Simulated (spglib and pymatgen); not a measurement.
Simulated powder pattern, Cu Kα, λ = 1.54184 Å (kinematic, ideal powder, no thermal factors, no anomalous dispersion; the 14 strongest lines at most, above 1 %, up to 2θ = 90°):

```tsv
2θ (°)	I/Imax (%)
31.39	17
31.42	19
33.34	91
33.49	17
34.58	100
34.79	44
36.19	39
36.34	34
36.55	41
37.01	27
50.00	30
57.59	17
62.35	16
63.24	15
```

Q: Which structure gives this pattern?
(A) Tb5(In2Pt)2, Pbam (No. 55), a = 8.0890 Å, b = 18.2293 Å, c = 3.6484 Å, α = β = γ = 90.00°
(B) Tb5(In2Pd)2, Pbam (No. 55), a = 8.0640 Å, b = 18.2618 Å, c = 3.6485 Å, α = β = γ = 90.00°
(C) Tb4CdPd, F-43m (No. 216), a = b = c = 13.7051 Å, α = β = γ = 90.00°
(D) Tb4Ga12Pd, Im-3m (No. 229), a = b = c = 8.5793 Å, α = β = γ = 90.00°

A: B, Tb5(In2Pd)2, Pbam (No. 55), a = 8.0640 Å, b = 18.2618 Å, c = 3.6485 Å, α = β = γ = 90.00°

Other candidates: Tb4CdPd, DFT-relaxed, Materials Project mp-1208476; Tb4Ga12Pd, DFT-relaxed, Materials Project mp-571331; Tb5(In2Pt)2, DFT-relaxed, Materials Project mp-1208691.

Structure: Materials Project mp-1192980, relaxed with DFT. By spglib and pymatgen, symprec 0.01 Å.
